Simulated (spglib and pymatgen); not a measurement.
**VAg(PS3)2: one structure**

This cell was written in a non-standard basis with a shifted origin.

```xyz
20
Lattice="7.6260 0.9250 3.0741 6.0726 -4.2954 0.8238 3.5414 3.1404 -9.7303" Properties=species:S:1:pos:R:3 pbc="T T T"
Ag     7.9286    -3.3270     0.0720
Ag     8.2557    -1.1155     2.4324
P     10.3707    -0.5705    -0.4184
P      9.3550    -0.7316    -6.8075
P      5.2777     2.6721    -7.1929
P      8.3754     0.3211    -0.8568
S     11.6027     0.7398    -1.5681
S      7.0238    -2.9342    -2.6432
S     10.7688    -0.5296     1.5154
S     12.7936    -0.6554    -7.3071
S     11.3927    -1.3679    -4.2502
S      9.4133     1.1061    -5.9493
S      6.9321    -0.6467     0.0812
S      8.9569    -0.7726    -8.7413
S     10.3124    -2.4082    -1.2766
S     12.7018     1.6321    -4.5826
S      8.3330     0.0657    -2.9756
S     15.7490    -1.1169    -2.5837
V     10.4929     0.8684    -3.7145
V      9.2328    -2.1705    -3.5114
```

Q: Reduce this cell to its standard setting and name the space group.

A: Monoclinic, point group 2/m, Pearson symbol mP20; the primitive cell holds 20 atoms. Sites, in one of the equivalent choices of origin:

Space group P2/c (No. 13); a = 7.484 Å, b = 10.820 Å, c = 5.893 Å, α = γ = 90.00°, β = 104.63°

```csv
atom,site,symmetry,x,y,z
V,2e,2,0.0000,0.0682,0.7500
Ag,2e,2,0.0000,0.5635,0.2500
P,4g,1,0.1538,0.2480,0.2911
S,4g,1,0.2088,0.0800,0.4863
S,4g,1,0.2586,0.3955,0.4740
S,4g,1,0.2130,0.2277,0.9757
```

Coordinates from mp-6462 of the Materials Project (computed, not measured). (spglib and pymatgen; tolerance 0.01 Å.)
